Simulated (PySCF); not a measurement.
Gas-phase reaction: SnCl3 → SnCl2 + Cl

Energies from PySCF (xtb for GFN2), thermal terms from the rigid-rotor harmonic-oscillator model, ideal gas at 1 bar. † marks an energy on the PBE0/def2-TZVP geometry and frequencies; other levels use their own. MP2 and CCSD(T) freeze the core. Open shells (unrestricted): SnCl3 (multiplicity 2), Cl (multiplicity 2); the rest are closed-shell singlets. GFN2 has no spin-polarisation term. Spin-orbit splitting is ignored; it lowers the true energy and changes the entropy of Cl. B3LYP is the form with VWN-RPA correlation. Sn: scalar-relativistic def2 core potential, no spin-orbit coupling. SnCl3: computed as isolated molecules; such fragments, hydroxides, amides, oligomers or adducts are transient or little studied in the gas. MP2 isn't extrapolated to the basis-set limit. CCSD(T) isn't extrapolated to the basis-set limit.

| level | ΔH°(298 K), kJ |
|---|---|
| B3LYP/def2-TZVP† | 159 |
| CCSD(T)/def2-SVP† | 159 |
| GFN2-xTB | 143 |
| M06-2X/def2-TZVP† | ? |
| MP2/def2-TZVPP† | 177 |
| PBE/def2-TZVP† | ? |
| PBE0/def2-SVP† | ? |
| r2SCAN/def2-TZVP† | ? |
| ωB97X-V/def2-TZVP† | 184 |

Fill in the missing entries.


- M06-2X/def2-TZVP†, ΔH°(298 K), kJ: 207
- PBE/def2-TZVP†, ΔH°(298 K), kJ: 187
- PBE0/def2-SVP†, ΔH°(298 K), kJ: 181
- r2SCAN/def2-TZVP†, ΔH°(298 K), kJ: 197
